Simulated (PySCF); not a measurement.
Gas-phase reaction: 2 AuF ⇌ 2 Au + F2

Energies from PySCF (xtb for GFN2), thermal terms from the rigid-rotor harmonic-oscillator model, ideal gas at 1 bar. † marks an energy on the PBE0/def2-TZVP geometry and frequencies; other levels use their own. MP2 freezes the core. Open shells (unrestricted): Au (multiplicity 2); the rest are closed-shell singlets. GFN2 has no spin-polarisation term. Au: scalar-relativistic def2 core potential, no spin-orbit coupling. MP2 isn't extrapolated to the basis-set limit; its ΔH°(298 K) is 340.2 kJ in def2-SVP and 394.9 kJ in def2-TZVPP. The harmonic model lacks anharmonicity and excited electronic states, which grow with temperature; levels with a mode under 35 cm⁻¹ are left out.

ΔH° and ΔS° at 298 K: GFN2-xTB 611 kJ, 77 J/K; HF/def2-TZVP† 333 kJ, 79 J/K; MP2/def2-TZVPP† 395 kJ, 79 J/K; PBE/def2-SVP 393 kJ, 79 J/K; PBE0/def2-QZVP† 404 kJ, 79 J/K.

With the heat capacities included, give log10 K (1 bar) at 500, 600, 1400, 1600, 2000 K from GFN2-xTB, HF/def2-TZVP†, MP2/def2-TZVPP†, PBE/def2-SVP, PBE0/def2-QZVP†.


```
T (K)  GFN2-xTB  HF/def2-TZVP†  MP2/def2-TZVPP†  PBE/def2-SVP  PBE0/def2-QZVP†
-----  --------  -------------  ---------------  ------------  ---------------
500       -59.8          -30.7            -37.1         -36.9            -38.0
600       -49.1          -24.9            -30.2         -30.0            -31.0
1400      -18.6           -8.2            -10.5         -10.4            -10.8
1600      -15.7           -6.6             -8.6          -8.5             -8.9
2000      -11.7           -4.4             -6.0          -5.9             -6.3
```
